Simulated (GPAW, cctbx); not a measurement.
# Reading charge transfer from structure factors

ZnHg3Te4, P-43m (no. 215), a = 6.5324 Å, b = 6.5324 Å, c = 6.5324 Å, α = 90.00°, β = 90.00°, γ = 90.00°.

| atom | mult. | x | y | z |
| --- | --- | --- | --- | --- |
| Hg1 | 3 | 0 | 0 | 1/2 |
| Te1 | 4 | 0.2616 | 0.2616 | 0.7384 |
| Zn1 | 1 | 1/2 | 1/2 | 1/2 |

The cell is our own: ordered zincblende alloy in the eight-atom cube, 3 of 4 Zn sites given to Hg.

Absolute values of the static structure factors of the conventional cell from DFT (PBE, GPAW) against free spherical atoms, in electrons:

```csv
hkl,d (Å),free atoms,crystal
010,6.532,34.43,34.38
011,4.619,46.77,46.75
111,3.772,307.73,307.71
020,3.266,64.97,64.43
021,2.921,57.63,57.63
121,2.667,51.46,51.45
022,2.310,382.81,382.45
122,2.178,31.35,31.41
030,2.178,76.99,76.99
031,2.066,44.41,44.47
```

**Question.** Which way does charge move, and which reflections show it best?

Project each element's phase sum on the total phase. At low angle |F| should rise if density moves to atoms that scatter in phase and fall if it moves to atoms that scatter against it.

| hkl | Hg in phase | Te in phase | Zn in phase | change (e) | (%) |
| --- | --- | --- | --- | --- | --- |
| 010 | +1.0 | -0.3 | -1.0 | -0.06 | -0.2 |
| 011 | +1.0 | 0.0 | -1.0 | -0.03 | -0.1 |
| 111 | +2.4 | +2.4 | +0.8 | -0.02 | 0.0 |
| 020 | +3.0 | -4.0 | +1.0 | -0.54 | -0.8 |
| 021 | +1.0 | +0.3 | -1.0 | 0.00 | 0.0 |
| 121 | +0.9 | +0.3 | -0.9 | -0.01 | 0.0 |
| 022 | +3.0 | +3.9 | +1.0 | -0.35 | -0.1 |
| 122 | +1.0 | -0.3 | -1.0 | +0.06 | +0.2 |

Low-angle reflections that set elements apart and change by more than 0.05 e: 010, 020 and 122. The real-space density gives Voronoi charges Hg +0.18, Te -0.17, Zn +0.13 e. The signs that these charges predict hold for 010 and 020 and fail for 122, so the simple rule can't give the direction here. The reflections see the density near the nuclei and the atoms' change of size and shape; Voronoi cells count what crosses the midplanes.

Run times and hardware (ZnHg3Te4), on shared hosts:

| program | run | level | atoms | k-mesh | cutoff | hardware | wall time |
| --- | --- | --- | --- | --- | --- | --- | --- |
| GPAW | relaxation | PBE | 8 | 3×3×3 | 650 eV | 4 MPI ranks of Arm Neoverse N1 | 5.1 min |
| GPAW | SCF and density | PBE | 8 | 4×4×4 | 600 eV | 4 MPI ranks of Arm Neoverse N1 | 2.4 min |
| cctbx | structure factors | – | – | – | – | 1 thread of Arm Neoverse N1 | 0.98 s |

Each time is that of one step. Some steps read the files of earlier runs, which need not all be listed here.

[Outputs are excerpts: Python notices, other lines and further rows are left out; steps that failed or that the build refused (PBEsol, TPSS) are not shown.]

[Logs are printed without paths, hosts, clocks, repeated set-up lines and the standing remarks that a program may print on its own settings, such as how far it seeks lower states.]
